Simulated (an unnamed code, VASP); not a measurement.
## LiCaCl3 in two plane-wave programs

One calculation is typed for both programs; each brings its own data sets and cutoff. How far apart do they land? The cell is invented: As first built, before any earlier steps moved the atoms (in the runner's words): it takes the KCaCl3 structure with some of its atoms replaced by other elements, volume scaled by an estimate. It may not be a known or stable phase. The cell is taken from a series of VASP runs on this material, whose earlier steps may have relaxed, scaled or displaced it; both programs get it as it stands.

Method: plane waves, with VASP 6.6.1 beside it; band structure at LDA, electric field gradients at LDA and dielectric response at LDA, in the unnamed code.

## (1) The starting structure

It takes space group Pm-3m (No. 221, cubic). Conventional cell: a = 5.191 Å, b = 5.191 Å, c = 5.191 Å, α = 90.00°, β = 90.00°, γ = 90.00°. Nearest to Ca lie 6 Cl at 2.60 Å. Nearest to Cl lie 2 Ca at 2.60 Å. Li has 12 Cl at 3.67 Å nearest. As first built, before any earlier steps moved the atoms (in the runner's words): sites of the KCaCl3 structure (space group 221) filled with other elements, volume scaled by an estimate. Farther neighbours and most contacts between anions are not listed.

## (2) the unnamed code: band structure, LDA

The unnamed code runs on its default PAW (the set named soft_2) files.

Levels along a path test the potential and the projectors away from the mesh points.

The input, input.yaml:

```yaml
crystal:
  lattice:
    - [5.1905172462, 0.0, 0.0]
    - [0.0, 5.1905172462, 0.0]
    - [0.0, 0.0, 5.1905172462]
  atoms:
    - { symbol: Ca, position: [0.5, 0.5, 0.5] }
    - { symbol: Cl, position: [0.0, 0.5, 0.5] }
    - { symbol: Cl, position: [0.5, 0.0, 0.5] }
    - { symbol: Cl, position: [0.5, 0.5, 0.0] }
    - { symbol: Li, position: [0.0, 0.0, 0.0] }
hamiltonian:
  xc: lda
  pseudopotentials: { kind: paw }
kpoints:
  mp_grid: { grid: [5, 5, 5] }
  band_path:
    path:
      - [0.0, 0.0, 0.0]
      - [0.0, 0.1, 0.0]
      - [0.0, 0.2, 0.0]
      - [0.0, 0.3, 0.0]
      - [0.0, 0.43333, 0.0]
      - [0.0, 0.5, 0.0]
      - [0.1, 0.5, 0.0]
      - [0.2, 0.5, 0.0]
      - [0.33333, 0.5, 0.0]
      - [0.43333, 0.5, 0.0]
      - [0.5, 0.5, 0.0]
      - [0.36667, 0.36667, 0.0]
      - [0.26667, 0.26667, 0.0]
      - [0.16667, 0.16667, 0.0]
      - [0.06667, 0.06667, 0.0]
      - [0.03333, 0.03333, 0.03333]
      - [0.13333, 0.13333, 0.13333]
      - [0.23333, 0.23333, 0.23333]
      - [0.33333, 0.33333, 0.33333]
      - [0.46667, 0.46667, 0.46667]
      - [0.5, 0.5, 0.5]
      - [0.46667, 0.5, 0.46667]
      - [0.36667, 0.5, 0.36667]
      - [0.23333, 0.5, 0.23333]
      - [0.13333, 0.5, 0.13333]
      - [0.03333, 0.5, 0.03333]
      - [0.5, 0.5, 0.03333]
      - [0.5, 0.5, 0.16667]
      - [0.5, 0.5, 0.26667]
      - [0.5, 0.5, 0.36667]
      - [0.5, 0.5, 0.5]
    npoints: 1
scf:
  occupations: { method: gaussian, width: 0.05 }
  n_extra_bands: 8
output:
  forces: true
  stress: true
  eigenvalues: true
  write_density: true
  write_potential: true
  elf: true
  volumetric_format: npy
```

Command:

```sh
dft run input.yaml --threads 2 --pin off --max-ram 4608MiB --backend cpu --events-out ev --progress --plain --runs-dir out
```

Numbers of over 12 decimals in the logs are rounded to 6 here.

The program printed:

```text
scf.n_extra_bands = 8 over 17 filled bands (N_el = 34.0): the run solves 25 bands
Engine: dft, aarch64-unknown-linux-gnu
Pseudopotentials: kind: paw
Pseudopotential: Ca, paw, valence charge 10, recommended cutoff 420 eV (normal), Ca.paw
Pseudopotential: Cl, paw, valence charge 7, recommended cutoff 420 eV (normal), Cl.paw
Pseudopotential: Li, paw, valence charge 3, recommended cutoff 420 eV (normal), Li.paw
Functional definition: SPW92
  exchange = slater_x
  correlation = pw_c
Crystal: 5 atoms, lattice volume = 139.840 Å³
Basis set: ecut = 420 eV, 2777 PW (Γ)
Bands: 25, of which v1, the nominal top of the filled ones, is band 17 counted from 1 (16 counted from 0)
Symmetry: 48 space group operations
Space group: Pm-3m (ITA 221), of the structure as read, at distance tolerance 5.2e-5 Å
k-points: 10 of 125
Non-local potential: Ca, projectors of the file, l = 0: 3, l = 1: 2, l = 2: 2
Non-local potential: Cl, projectors of the file, l = 0: 2, l = 1: 2, l = 2: 2
Non-local potential: Li, projectors of the file, l = 0: 3, l = 1: 2, l = 2: 1
PAW form: soft (Blöchl's): semilocal exchange-correlation on the pseudo side does not see the compensation charge
PAW frozen core: Ca, regenerated for the run's functional, and the local potential with it (the file was generated under x = pbe(κ = 0.804, μ = 0.219515), c = pbe(β = 0.066725))
PAW frozen core: Cl, regenerated for the run's functional, and the local potential with it (the file was generated under x = pbe(κ = 0.804, μ = 0.219515), c = pbe(β = 0.066725))
PAW one-centre angular grid: Ca, 110 points (default); XC on 64 Gauss nodes
PAW one-centre angular grid: Cl, 110 points (default); XC on 64 Gauss nodes
PAW one-centre angular grid: Li, 110 points (default); XC on 64 Gauss nodes
Initial density: superposition of atomic densities (neutral atoms: chi_scale 0, normalization atom), corrected by the library's trained network
Initial wavefunctions: pseudopotential atomic-orbital guess
Functional: x = slater, c = lda
SCF iter   1: F=—  HF=-5115.812707 eV  |F-HF|=—  |Δ(HF+E_count)|=         —  Δρ=5.76e-3  dr2=4.96e-2  ethr=1.77e-3  ⟨swp⟩=9.0  Hψ=1527  notcnv=0  defer=1
preconditioner: auto → Resta (q_TF=auto, 2.155 Å⁻¹)  ε∞=2.6  [insulator: Δε(μ)=3.526 eV  Ē_g=13.605 eV  σ=0.050 eV  W_gap=1.00  n_scr=26 (ndim 8)  ℏωp=17.2 eV  f_vac=0.176  D(μ)=0.00/eV (n_scr^D=0)  ε∞_Penn≈2.6]
SCF iter   2: F=—  HF=-5115.796610 eV  |F-HF|=—  |Δ(HF+E_count)|=   1.61e-2  Δρ=2.87e-3  dr2=9.62e-3  ethr=1.46e-4  ⟨swp⟩=3.0  Hψ=544  notcnv=0  defer=14
SCF iter   3: F=—  HF=-5115.793489 eV  |F-HF|=—  |Δ(HF+E_count)|=   3.12e-3  Δρ=4.81e-4  dr2=3.52e-4  ethr=2.83e-5  ⟨swp⟩=2.9  Hψ=325  notcnv=0  defer=14
SCF iter   4: F=—  HF=-5115.793459 eV  |F-HF|=—  |Δ(HF+E_count)|=   3.02e-5  Δρ=8.36e-5  dr2=2.51e-5  ethr=1.04e-6  ⟨swp⟩=1.0  Hψ=224  notcnv=0  defer=14
SCF iter   5: F=—  HF=-5115.793461 eV  |F-HF|=—  |Δ(HF+E_count)|=   2.16e-6  Δρ=2.86e-5  dr2=1.88e-6  ethr=7.40e-8  ⟨swp⟩=2.9  Hψ=423  notcnv=0  defer=14
SCF iter   6: F=—  HF=-5115.793461 eV  |F-HF|=—  |Δ(HF+E_count)|=   1.01e-7  Δρ=8.29e-6  dr2=1.33e-7  ethr=5.52e-9  ⟨swp⟩=2.1  Hψ=356  notcnv=0  defer=14
SCF iter   7: F=-5115.793461 eV  HF=-5115.793461 eV  |F-HF|=2.72e-9  |Δ(HF+E_count)|=   6.78e-9  Δρ=1.45e-6  dr2=2.93e-9  ethr=2.94e-10  ⟨swp⟩=12.0  Hψ=1585  notcnv=0
SCF 1 converged in 7 iterations: F = -5115.793461 eV  dr2 = 2.93e-9
  greatest PAW one-centre occupation: 0.999 electrons in one spin orbital (limit 2), on the Li atom at site 4 (counted from 0), in its partial waves of l = 0
NSCF: frozen V_eff on 31 k-points
SCF converged after 7 iterations
Free energy (F): -5115.793461 eV
Harris-Foulkes:  -5115.793461 eV  (|F-HF|=2.72e-9)
Internal energy: -5115.793461 eV  (E = F + TS)
E sigma→0 (E₀):  -5115.793461 eV
Fermi energy:    2.460965 eV
--- Per-component energies (eV) ---
  E_band       = -352.197190
  E_kinetic    = 784.034392
  E_local      = -2122.007001  (includes V_loc(G=0)·N_el)
  E_nonlocal   = 124.550552
  E_hartree    = 741.270595
  E_xc         = -464.276929
  E_vxc        = -549.131600  (∫ρ·V_xc dr)
  E_paw        = -2710.694095  (= ΣΔE_a)
  E_vpaw       = -72.184557  (= ΣTr[D̂ρ^β])
  E_aug_tail   = 0.000310  (compensation charges beyond the density's cutoff)
  E_ewald      = -1469.525926
  E_core_change = 0.854641  (= ΣΔE_core)
  E_smearing   = -0.000000  (= −TS)
  E_closure    = 0.000000  (closes the sum)
  Σ components = -5115.793461   (vs F -5115.793461, Δ=0.00e0)
--- Forces (eV/Å), atoms counted from 1 ---
  atom   1  Ca     0.00000000     0.00000000    -0.00000000
  atom   2  Cl     0.00000000     0.00000000     0.00000000
  atom   3  Cl    -0.00000000    -0.00000000     0.00000000
  atom   4  Cl    -0.00000000     0.00000000     0.00000000
  atom   5  Li    -0.00000000     0.00000000    -0.00000000
  max |Σ_I F_I| component: 2.76e-29 eV/Å
--- Stress (GPa, compression-positive) ---
       -0.114109       0.000000       0.000000
        0.000000      -0.114109       0.000000
        0.000000       0.000000      -0.114109
  P = ⅓ Tr σ = -0.1141 GPa (-1.141 kbar)
--- Band table (eV; the first three rows and the last of 10) ---
  k-point 0: bands = [... 13 lower, 0.0645, 0.3799, 0.3799, 0.3799, 4.2877, 6.1732, 6.1732, 6.1732, ... 4 higher]
  k-point 1: bands = [... 13 lower, -0.0457, 0.0063, 0.3242, 0.3242, 4.6728, 6.2120, 6.5401, 6.5401, ... 4 higher]
  k-point 2: bands = [... 13 lower, -0.3324, -0.0841, 0.2937, 0.2937, 5.5435, 6.2780, 6.5827, 7.1643, ... 4 higher]
  k-point 9: bands = [... 13 lower, -0.8834, 0.5909, 0.5909, 0.6328, 5.4488, 7.3934, 8.0149, 8.0149, ... 4 higher]
```

Run time: 2.5 s. Hardware: 2 threads of Arm Neoverse V1, shared host; peak memory 0.35 GiB.

Reading the cycles: dr2 is the Hartree energy of the density residual (eV), the measure of convergence; HF is the Harris–Foulkes estimate of the energy, which meets the free energy F at convergence.

## (3) VASP: band structure, LDA

The same cell, functional (in two slightly different forms), mesh and smearing now go to VASP, with its own data sets and cutoff.

Lines of VASP's logs that name or quote its potential files are left out.

The input, INCAR:

```
SYSTEM = LiCaCl3
PREC = Accurate
ENCUT = 650
EDIFF = 1E-06
NELM = 100
ISMEAR = 0
SIGMA = 0.05
LREAL = .FALSE.
ALGO = Normal
GGA = CA
NBANDS = 32
LORBIT = 11
LWAVE = .FALSE.
LCHARG = .FALSE.
KPAR = 2
```

The input, POSCAR:

```
LiCaCl3
1.0
    5.1905172462      0.0000000000      0.0000000000
    0.0000000000      5.1905172462      0.0000000000
    0.0000000000      0.0000000000      5.1905172462
Ca Cl Li
1 3 1
Direct
    0.5000000000      0.5000000000      0.5000000000
    0.0000000000      0.5000000000      0.5000000000
    0.5000000000      0.0000000000      0.5000000000
    0.5000000000      0.5000000000      0.0000000000
    0.0000000000      0.0000000000      0.0000000000
```

The input, KPOINTS:

```
Automatic mesh
0
Gamma
5 5 5
0 0 0
```

The input, KPOINTS_OPT:

```
Line mode
16
Line-mode
Reciprocal
  0.00000000   0.00000000   0.00000000 GAMMA
  0.00000000   0.50000000   0.00000000 X

  0.00000000   0.50000000   0.00000000 X
  0.50000000   0.50000000   0.00000000 M

  0.50000000   0.50000000   0.00000000 M
  0.00000000   0.00000000   0.00000000 GAMMA

  0.00000000   0.00000000   0.00000000 GAMMA
  0.50000000   0.50000000   0.50000000 R

  0.50000000   0.50000000   0.50000000 R
  0.00000000   0.50000000   0.00000000 X

  0.50000000   0.50000000   0.00000000 M
  0.50000000   0.50000000   0.50000000 R
```

The projector-augmented-wave data sets are Ca_sv, Cl and Li_sv (LDA family, release 64).

Command:

```sh
mpirun -np 2 vasp_std
```

The program printed:

```text
[banner, memory and clock lines left out]
running    2 mpi-ranks, on    1 nodes
 distrk:  each k-point on    1 cores,    2 groups
 distr:  one band on    1 cores,    1 groups

 POSCAR found type information on POSCAR CaClLi
 POSCAR found :  3 types and       5 ions
 LDA part: xc-table for (Slater(with rela. corr.)+CA(PZ))
 , standard interpolation
 POSCAR, INCAR and KPOINTS ok, starting setup
 FFT: planning ... GRIDC
 FFT: planning ... GRID_SOFT
 FFT: planning ... GRID
 WAVECAR not read
 entering main loop
       N       E                     dE             d eps       ncg     rms          rms(c)
DAV:   1     0.285631476589E+03    0.28563E+03   -0.15895E+04   640   0.112E+03
DAV:   2     0.434805028016E+01   -0.28128E+03   -0.26609E+03   808   0.257E+02
DAV:   3    -0.201098211221E+02   -0.24458E+02   -0.24256E+02   888   0.703E+01
DAV:   4    -0.213944537926E+02   -0.12846E+01   -0.12779E+01  1112   0.134E+01
DAV:   5    -0.214123321642E+02   -0.17878E-01   -0.17878E-01   840   0.156E+00    0.538E+00
DAV:   6    -0.206764552965E+02    0.73588E+00   -0.70365E-01   752   0.309E+00    0.358E+00
DAV:   7    -0.204384327313E+02    0.23802E+00   -0.29978E-01   912   0.242E+00    0.157E+00
DAV:   8    -0.204096708038E+02    0.28762E-01   -0.44263E-02  1016   0.118E+00    0.284E-01
DAV:   9    -0.204096186382E+02    0.52166E-04   -0.67159E-03   896   0.426E-01    0.165E-01
DAV:  10    -0.204096890566E+02   -0.70418E-04   -0.49452E-04   896   0.113E-01    0.265E-02
DAV:  11    -0.204096778683E+02    0.11188E-04   -0.10649E-04   984   0.697E-02    0.127E-02
DAV:  12    -0.204096802844E+02   -0.24160E-05   -0.17258E-05   944   0.182E-02    0.506E-03
DAV:  13    -0.204096806031E+02   -0.31874E-06   -0.13959E-06   712   0.535E-03
   1 F= -.20409681E+02 E0= -.20409681E+02  d E =-.222064E-11
 Start KPOINTS_OPT (optional k-point list driver)
k-point batch [1-10\96]
       N       E                     dE             ncg
DAV:   1    -0.108319731904E+04   -0.26327E+04      640
DAV:   2    -0.376846663112E+04   -0.26853E+04      784
DAV:   3    -0.399787461109E+04   -0.22941E+03      904
DAV:   4    -0.400894273117E+04   -0.11068E+02     1048
DAV:   5    -0.400912353281E+04   -0.18080E+00      768
DAV:   6    -0.400912767330E+04   -0.41405E-02      872
DAV:   7    -0.400912777135E+04   -0.98052E-04      888
DAV:   8    -0.400912777318E+04   -0.18251E-05      696
DAV:   9    -0.400912777330E+04   -0.12030E-06      536
[...]
k-point batch [91-96\96]
       N       E                     dE             ncg
DAV:   1     0.348136939612E+04   -0.71488E+04      384
DAV:   2     0.182695006635E+04   -0.16544E+04      496
DAV:   3     0.169066432517E+04   -0.13629E+03      584
DAV:   4     0.168535890063E+04   -0.53054E+01      640
DAV:   5     0.168521737719E+04   -0.14152E+00      528
DAV:   6     0.168521534698E+04   -0.20302E-02      512
DAV:   7     0.168521523908E+04   -0.10790E-03      560
DAV:   8     0.168521523737E+04   -0.17102E-05      472
DAV:   9     0.168521523733E+04   -0.44186E-07      344
```

Hardware: 2 MPI ranks of AMD EPYC 7R43 (Zen 3), shared host.

From OUTCAR (step 3):

```text
ion  position               nearest neighbor table
   1  0.500  0.500  0.500-   2 2.60   3 2.60   4 2.60   4 2.60   3 2.60   2 2.60
   2  0.000  0.500  0.500-   1 2.60   1 2.60
   3  0.500  0.000  0.500-   1 2.60   1 2.60
   4  0.500  0.500  0.000-   1 2.60   1 2.60
   5  0.000  0.000  0.000-

  LATTYP: Found a simple cubic cell.
 ALAT       =     5.1905172462

 Subroutine GETGRP returns: Found 48 space group operations
 (whereof 48 operations were pure point group operations)

The static configuration has the point symmetry O_h .

 Found     10 irreducible k-points:

   k-points           NKPTS =     10   k-points in BZ     NKDIM =     10   number of bands    NBANDS=     32

   dimension x,y,z NGX =    48 NGY =   48 NGZ =   48
   dimension x,y,z NGXF=    96 NGYF=   96 NGZF=   96

   ENCUT  =  650.0 eV  47.77 Ry    6.91 a.u.  10.79 10.79 10.79*2*pi/ulx,y,z

   NELECT =      34.0000    total number of electrons

 k-points in reciprocal lattice and weights: Automatic mesh
   0.00000000  0.00000000  0.00000000       0.008
   0.20000000  0.00000000  0.00000000       0.048
   0.40000000  0.00000000  0.00000000       0.048
   0.20000000  0.20000000  0.00000000       0.096
   0.40000000  0.20000000  0.00000000       0.192
   0.40000000  0.40000000  0.00000000       0.096
   0.20000000  0.20000000  0.20000000       0.064
   0.40000000  0.20000000  0.20000000       0.192
   0.40000000  0.40000000  0.20000000       0.192
   0.40000000  0.40000000  0.40000000       0.064

 average (electrostatic) potential at core
       1 -46.9455       2 -97.9369       3 -97.9369       4 -97.9369       5 -69.4814

 E-fermi :  -0.6968

 k-point     1 :       0.0000    0.0000    0.0000
  band No.  band energies     occupation
    ...
     13      -1.4918      2.00000
     14      -1.4918      2.00000
     15      -1.1689      2.00000
     16      -1.1689      2.00000
     17      -1.1689      2.00000
     18       2.7383      0.00000
     19       4.6340      0.00000
     20       4.6340      0.00000
     21       4.6340      0.00000
     22       6.4153      0.00000
    ...

 k-point     2 :       0.2000    0.0000    0.0000
  band No.  band energies     occupation
    ...
     13      -1.6021      2.00000
     14      -1.5987      2.00000
     15      -1.5501      2.00000
     16      -1.2253      2.00000
     17      -1.2253      2.00000
     18       3.1229      0.00000
     19       4.6729      0.00000
     20       5.0016      0.00000
     21       5.0016      0.00000
     22       6.0911      0.00000
    ...

 k-point     3 :       0.4000    0.0000    0.0000
  band No.  band energies     occupation
    ...
     13      -1.8896      2.00000
     14      -1.8896      2.00000
     15      -1.6407      2.00000
     16      -1.2569      2.00000
     17      -1.2569      2.00000
     18       3.9929      0.00000
     19       4.7391      0.00000
     20       5.0318      0.00000
     21       5.6232      0.00000
     22       5.6232      0.00000
    ...

  Total        0.0179921      0.0179921      0.0179921     -0.0000000     -0.0000000      0.0000000
  in kB        0.2061391      0.2061391      0.2061391     -0.0000000     -0.0000000      0.0000000
  external PRESSURE =       0.2061391 kB  Pullay stress =       0.0000000 kB

  energy-cutoff  :      650.00
  volume of cell :      139.84
      direct lattice vectors                 reciprocal lattice vectors
     5.190517246  0.000000000  0.000000000     0.192659027  0.000000000  0.000000000
     0.000000000  5.190517246  0.000000000     0.000000000  0.192659027  0.000000000
     0.000000000  0.000000000  5.190517246     0.000000000  0.000000000  0.192659027

 POSITION                                       TOTAL-FORCE (eV/Angst)
 -----------------------------------------------------------------------------------
      2.59526      2.59526      2.59526         0.000000      0.000000      0.000000
      0.00000      2.59526      2.59526         0.000000      0.000000      0.000000
      2.59526      0.00000      2.59526         0.000000      0.000000      0.000000
      2.59526      2.59526      0.00000         0.000000      0.000000      0.000000
      0.00000      0.00000      0.00000         0.000000      0.000000      0.000000
 -----------------------------------------------------------------------------------
    total drift:                                0.000000     -0.000000     -0.000000

  FREE ENERGIE OF THE ION-ELECTRON SYSTEM (eV)
  ---------------------------------------------------
  free  energy   TOTEN  =       -20.4096806031 eV

  energy  without entropy=      -20.4096806031  energy(sigma->0) =      -20.40968060

 total charge
# of ion       s       p       d       tot
------------------------------------------
    1        2.040   5.871   0.301   8.212
    2        1.589   3.557   0.000   5.145
    3        1.589   3.557   0.000   5.145
    4        1.589   3.557   0.000   5.145
    5        1.984   0.005   0.000   1.989
--------------------------------------------------
tot          8.791  16.545   0.301  25.637

[... 3 further parts left out ...]
```

The run ends at a pressure of 0.02 GPa.

## (4) Side by side

Known differences besides the potentials themselves: the two LDA forms differ slightly; the cutoff is 420 eV in the unnamed code and 650 eV in VASP; VASP's log shows a relativistic correction to its local exchange, the unnamed code's none. Total energies have different zeros and are not compared.

Compared:

```tsv
quantity	unnamed code	VASP	difference
pressure (GPa)	-0.11	0.02	-0.13
gap over the path points (eV)	3.587	3.594	-0.007
```

Levels at points of the path, from each program's valence-band top (eV; 4 filled, then empty):

```tsv
k (reciprocal lattice)	unnamed code	VASP
0.000 0.000 0.000	-0.64 -0.32 -0.32 -0.32 3.59 5.47 5.47	-0.64 -0.31 -0.31 -0.31 3.59 5.49 5.49
0.000 0.100 0.000	-0.65 -0.45 -0.34 -0.34 3.69 5.48 5.57	-0.65 -0.44 -0.33 -0.33 3.70 5.50 5.59
0.000 0.200 0.000	-0.75 -0.69 -0.38 -0.38 3.97 5.51 5.84	-0.74 -0.69 -0.37 -0.37 3.98 5.53 5.86
0.000 0.300 0.000	-0.89 -0.74 -0.40 -0.40 4.37 5.55 6.18	-0.89 -0.74 -0.39 -0.39 4.38 5.56 6.20
0.000 0.433 0.000	-1.07 -0.79 -0.41 -0.41 5.01 5.58 5.71	-1.07 -0.79 -0.40 -0.40 5.01 5.60 5.71
0.000 0.500 0.000	-1.10 -0.80 -0.41 -0.41 5.30 5.41 5.59	-1.11 -0.80 -0.40 -0.40 5.31 5.41 5.61
0.100 0.500 0.000	-1.10 -0.65 -0.49 -0.45 5.32 5.50 5.69	-1.10 -0.66 -0.48 -0.45 5.33 5.51 5.71
0.200 0.500 0.000	-1.09 -0.68 -0.58 -0.41 5.39 5.76 5.97	-1.09 -0.68 -0.57 -0.41 5.39 5.76 5.99
0.333 0.500 0.000	-1.07 -0.95 -0.81 -0.14 5.52 6.21 6.49	-1.07 -0.95 -0.80 -0.14 5.52 6.21 6.51
0.433 0.500 0.000	-1.07 -1.06 -0.99 -0.03 5.60 6.47 6.55	-1.07 -1.07 -0.98 -0.03 5.61 6.48 6.55
```

Among the levels compared at these points, filled levels agree within 14 meV and empty ones within 19 meV.

[end of part 1 of 2]

[Lines on the potential files, build, host, timing and source positions are cut from VASP's logs without a mark.]

[Logs are printed without paths, hosts, clocks, repeated set-up lines and the standing remarks that a program may print on its own settings, such as how far it seeks lower states.]

[Hosts, paths, dates, database ids (printed as entryN), source tags and the programs' standing remarks are cut or masked in the printed files.]
